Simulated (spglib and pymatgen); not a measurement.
The cell below is in an arbitrary setting: basis, origin, orientation and order of atoms are not standard.

```cif
data_Ga2Nb4Ni6
_chemical_formula_sum 'Ga2 Nb4 Ni6'
_space_group_name_H-M_alt 'P 1'
_space_group_IT_number 1
_cell_length_a 9.20407
_cell_length_b 4.92160
_cell_length_c 4.92160
_cell_angle_alpha 60.000
_cell_angle_beta 105.507
_cell_angle_gamma 74.493
loop_
_space_group_symop_operation_xyz
  'x, y, z'
loop_
_atom_site_label
_atom_site_type_symbol
_atom_site_fract_x
_atom_site_fract_y
_atom_site_fract_z
_atom_site_occupancy
Ga1 Ga 0.66491 0.15166 0.66161 1
Ga2 Ga 0.16491 0.65166 0.16161 1
Nb1 Nb 0.10524 0.37799 0.76860 1
Nb2 Nb 0.60524 0.54466 0.93527 1
Nb3 Nb 0.22458 0.92532 0.55461 1
Nb4 Nb 0.72458 0.75865 0.38794 1
Ni1 Ni 0.41491 0.22974 0.23969 1
Ni2 Ni 0.91491 0.07357 0.56778 1
Ni3 Ni 0.41491 0.74549 0.23969 1
Ni4 Ni 0.41491 0.22974 0.75544 1
Ni5 Ni 0.91491 0.55783 0.08352 1
Ni6 Ni 0.91491 0.07357 0.08352 1
```

Reduce this cell to its standard setting and name the space group.

Hexagonal, point group 6/mmm, Pearson symbol hP12; the primitive cell holds 12 atoms. Sites, in one of the equivalent choices of origin:

Space group P6₃/mmc (No. 194); a = 4.9216 Å, b = 4.9216 Å, c = 7.7777 Å, α = 90.00°, β = 90.00°, γ = 120.00°

| atom | site | symmetry | x | y | z |
|---|---|---|---|---|---|
| Nb | 4f | 3m. | 0.3333 | 0.6667 | 0.0597 |
| Ga | 2a | -3m. | 0.0000 | 0.0000 | 0.0000 |
| Ni | 6h | mm2 | 0.3438 | 0.1719 | 0.2500 |

Structure: Materials Project mp-1220738, relaxed with DFT. (spglib and pymatgen; tolerance 0.01 Å.)
